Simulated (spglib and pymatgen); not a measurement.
```cif
data_Ge8Rh8Sm12
_chemical_formula_sum 'Sm12 Ge8 Rh8'
_space_group_name_H-M_alt 'Pbcm'
_space_group_IT_number 57
_space_group_name_Hall '-P 2c 2b'
_cell_length_a 5.62729
_cell_length_b 7.95832
_cell_length_c 13.37769
_cell_angle_alpha 90.000
_cell_angle_beta 90.000
_cell_angle_gamma 90.000
loop_
_atom_site_label
_atom_site_type_symbol
_atom_site_symmetry_multiplicity
_atom_site_Wyckoff_symbol
_atom_site_fract_x
_atom_site_fract_y
_atom_site_fract_z
_atom_site_occupancy
Sm1 Sm 8 e 0.14567 0.39369 0.09940 1
Sm2 Sm 4 d 0.63517 0.25626 0.25000 1
Ge1 Ge 4 d 0.13852 0.10891 0.25000 1
Ge2 Ge 4 c 0.65411 0.25000 0.00000 1
Rh1 Rh 8 e 0.37690 0.04036 0.09185 1
```

Problem. What layers does a cut along (110) meet, and what is the surface unit cell?

Solution. Surface mesh 9.747 Å × 13.378 Å, angle 90.0°, area 130.39 Å². The stacking repeats (up to a lateral shift) every 4.595 Å. Layers (atoms within 0.1 Å grouped), per mesh:

| layer | height (Å) | atoms | gap to next (Å) |
|---|---|---|---|
| 1 | 0.04 | Ge2 Sm2 | 0.27 |
| 2 | 0.31 | Rh2 | 0.40 |
| 3 | 0.71 | Ge Sm2 | 0.77 |
| 4 | 1.48 | Rh2 | 0.21 |
| 5 | 1.69 | Sm2 Ge | 0.33 |
| 6 | 2.02 | Ge Sm2 | 0.21 |
| 7 | 2.24 | Rh2 | 0.77 |
| 8 | 3.00 | Sm2 Ge | 0.40 |
| 9 | 3.40 | Rh2 | 0.27 |
| 10 | 3.67 | Sm2 Ge2 | 0.97 |

Coordinates from mp-1208959 of the Materials Project (computed, not measured). Analysis: spglib and pymatgen, 0.01 Å.
